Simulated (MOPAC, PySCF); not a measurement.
[Zn(F)(NH2)], neutral singlet in the gas phase. 

Cartesian coordinates (Å):
```xyz
5

Zn     0.0507     0.0546     0.0571
F      1.1879    -0.1218    -1.2609
N     -0.9687     0.2137     1.5631
H     -1.7132    -0.4976     1.5993
H     -1.4597     1.1186     1.6003
```
Charge 0, spin multiplicity 1.

All levels are single points at this geometry (PBE-D3(BJ)/def2-SVP); Pople sets use spherical d functions. Orbital energies aren't observables, and empty levels follow the basis.

| level | HOMO (eV) | LUMO (eV) | gap (eV) | dipole (D) | vertical IE, Delta-SCF (eV) |
|---|---|---|---|---|---|
| B3LYP-D3(BJ)/def2-TZVP in PySCF | -7.42 | -1.44 | 5.97 | 2.77 | – |
| TPSSh-D3(BJ)/def2-TZVP in PySCF | -6.84 | -1.43 | 5.41 | 2.70 | – |
| B3LYP/3-21G in PySCF | -6.39 | -0.98 | 5.41 | 2.59 | – |
| B3LYP/6-311+G** (LANL2DZ on Zn) in PySCF | -7.36 | -1.68 | 5.68 | 3.00 | – |
| B3LYP/LANL2DZ in PySCF | -6.95 | -1.50 | 5.45 | 3.21 | – |
| BP86/6-31G* (LANL2DZ on Zn) in PySCF | -5.75 | -1.75 | 4.00 | 2.51 | – |
| M06-2X/6-31G* (LANL2DZ on Zn) in PySCF | -8.47 | -0.02 | 8.45 | 2.69 | – |
| HF/6-31G* (LANL2DZ on Zn) in PySCF | -10.65 | 1.81 | 12.47 | 2.78 | 8.35 |
| HF/STO-3G in PySCF | -4.63 | 6.30 | 10.93 | 0.97 | – |
| AM1 in MOPAC | -10.37 | 0.60 | 10.97 | 2.53 | – |
| PM3 in MOPAC | -10.32 | -0.23 | 10.09 | 2.83 | – |
| PM6 in MOPAC | -10.37 | -0.98 | 9.39 | 3.35 | – |
| PM7 in MOPAC | -9.68 | 0.99 | 10.67 | 3.31 | – |
